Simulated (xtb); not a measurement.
octachlorotrisilane (Cl8Si3), SMILES Cl[Si](Cl)(Cl)[Si](Cl)(Cl)[Si](Cl)(Cl)Cl. All values are semi-empirical tight-binding results from xtb (GFN2-xTB unless named), good for trends rather than for accurate numbers. The structure is a stationary point at GFN2-xTB. One conformer was computed; it need not be the lowest.

Computed properties:
```json
{
  "point_group_as_xtb_finds_it": "C2v",
  "orbital_gap": "3.99 eV",
  "dipole_moment": "0.20 D",
  "zero_point_energy": "9.0 kcal/mol",
  "G − E(el) at 298.15 K (modified RRHO)": "-22.1 kcal/mol",
  "static polarisability (D4 model)": "187.8 bohr³",
  "solvation energy, GFN2-xTB/ALPB(water)": "-2.6 kcal/mol",
  "solvation energy, GFN2-xTB/ALPB(hexane)": "-10.9 kcal/mol"
}
```
